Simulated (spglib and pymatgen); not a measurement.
A powder of Hf5CuPb3 is hexagonal.

Simulated powder pattern, Cu Kα, λ = 1.54184 Å (kinematic, ideal powder, no thermal factors, no anomalous dispersion; the 18 strongest lines at most, above 1 %, up to 2θ = 90°):

| 2θ (°) | I/Imax (%) |
|---|---|
| 30.53 | 18 |
| 31.64 | 16 |
| 35.24 | 100 |
| 36.01 | 73 |
| 37.10 | 98 |
| 46.42 | 21 |
| 52.66 | 24 |
| 55.81 | 13 |
| 57.36 | 26 |
| 58.56 | 7.5 |
| 63.56 | 11 |
| 65.45 | 9.0 |
| 65.67 | 7.7 |
| 66.08 | 7.2 |
| 68.23 | 10 |
| 70.70 | 14 |
| 72.11 | 9.2 |
| 75.27 | 18 |

Q: Index the lines and give the lattice centring and cell parameters.

A: Centring P, a = 8.640 Å, b = 8.640 Å, c = 5.855 Å, α = 90.00°, β = 90.00°, γ = 120.00°. Lines: 30.53° (0002), 31.64° (2 1 -3 0), 35.24° (2 1 -3 1), 36.01° (3 0 -3 0), 37.10° (1 1 -2 2), 46.42° (3 1 -4 1), 52.66° (2 2 -4 2), 55.81° (3 2 -5 1), 57.36° (2 1 -3 3), 58.56° (4 0 -4 2), 63.56° (0004), 65.45° (4 1 -5 2), 65.67° (3 1 -4 3), 66.08° (4 2 -6 0), 68.23° (4 2 -6 1), 70.70° (5 0 -5 2), 72.11° (5 1 -6 1), 75.27° (3 0 -3 4). The structure behind the pattern has space group P6₃/mcm (No. 193); the lines alone need not fix it.

Coordinates from mp-607409 of the Materials Project (computed, not measured). Worked out with spglib and pymatgen to 0.01 Å.
